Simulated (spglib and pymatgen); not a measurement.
Consider the following.

```cif
data_Ru8Si24Y6
_chemical_formula_sum 'Y6 Si24 Ru8'
_space_group_name_H-M_alt 'P 1'
_space_group_IT_number 1
_cell_length_a 10.12812
_cell_length_b 10.12812
_cell_length_c 8.14512
_cell_angle_alpha 90.000
_cell_angle_beta 90.000
_cell_angle_gamma 47.414
loop_
_space_group_symop_operation_xyz
  'x, y, z'
loop_
_atom_site_label
_atom_site_type_symbol
_atom_site_fract_x
_atom_site_fract_y
_atom_site_fract_z
_atom_site_occupancy
Y1 Y 0.00000 0.00000 0.00000 1
Y2 Y 0.50000 0.50000 0.50000 1
Y3 Y 0.99640 0.50360 0.75000 1
Y4 Y 0.00360 0.49640 0.25000 1
Y5 Y 0.50360 0.99640 0.25000 1
Y6 Y 0.49640 0.00360 0.75000 1
Si1 Si 0.70470 0.70470 0.00000 1
Si2 Si 0.29530 0.29530 0.00000 1
Si3 Si 0.79530 0.79530 0.50000 1
Si4 Si 0.20470 0.20470 0.50000 1
Si5 Si 0.16680 0.83320 0.66670 1
Si6 Si 0.83320 0.16680 0.33330 1
Si7 Si 0.33320 0.66680 0.16670 1
Si8 Si 0.66680 0.33320 0.83330 1
Si9 Si 0.37680 0.38900 0.77150 1
Si10 Si 0.62320 0.61100 0.22850 1
Si11 Si 0.12320 0.11100 0.27150 1
Si12 Si 0.87680 0.88900 0.72850 1
Si13 Si 0.38900 0.37680 0.22850 1
Si14 Si 0.61100 0.62320 0.77150 1
Si15 Si 0.11100 0.12320 0.72850 1
Si16 Si 0.88900 0.87680 0.27150 1
Si17 Si 0.15390 0.61190 0.99300 1
Si18 Si 0.84610 0.38810 0.00700 1
Si19 Si 0.34610 0.88810 0.49300 1
Si20 Si 0.65390 0.11190 0.50700 1
Si21 Si 0.61190 0.15390 0.00700 1
Si22 Si 0.38810 0.84610 0.99300 1
Si23 Si 0.88810 0.34610 0.50700 1
Si24 Si 0.11190 0.65390 0.49300 1
Ru1 Ru 0.83100 0.83100 0.00000 1
Ru2 Ru 0.16900 0.16900 0.00000 1
Ru3 Ru 0.66900 0.66900 0.50000 1
Ru4 Ru 0.33100 0.33100 0.50000 1
Ru5 Ru 0.37250 0.62750 0.87260 1
Ru6 Ru 0.62750 0.37250 0.12740 1
Ru7 Ru 0.12750 0.87250 0.37260 1
Ru8 Ru 0.87250 0.12750 0.62740 1
```

Task: Reduce this cell to its standard setting and name the space group.

Result: Orthorhombic, point group mmm, Pearson symbol oS76; the primitive cell holds 38 atoms. Sites, in one of the equivalent choices of origin:

Space group Cmce (No. 64); a = 18.5469 Å, b = 8.1442 Å, c = 8.1451 Å, α = β = γ = 90.00°

```json
[
 {"atom": "Y", "site": "4a", "symmetry": "2/m..", "x": "0.0000", "y": "0.0000", "z": "0.0000"},
 {"atom": "Y", "site": "8e", "symmetry": ".2.", "x": "0.2500", "y": "0.2464", "z": "0.2500"},
 {"atom": "Si", "site": "8d", "symmetry": "2..", "x": "0.2953", "y": "0.0000", "z": "0.0000"},
 {"atom": "Si", "site": "8f", "symmetry": "m..", "x": "0.0000", "y": "0.1668", "z": "0.3333"},
 {"atom": "Si", "site": "16g", "symmetry": "1", "x": "0.1171", "y": "0.4939", "z": "0.2285"},
 {"atom": "Si", "site": "16g", "symmetry": "1", "x": "0.1171", "y": "0.2710", "z": "0.0070"},
 {"atom": "Ru", "site": "8d", "symmetry": "2..", "x": "0.1690", "y": "0.0000", "z": "0.0000"},
 {"atom": "Ru", "site": "8f", "symmetry": "m..", "x": "0.0000", "y": "0.3725", "z": "0.1274"}
]
```

Coordinates from mp-1201499 of the Materials Project (computed, not measured). By spglib and pymatgen, symprec 0.01 Å.
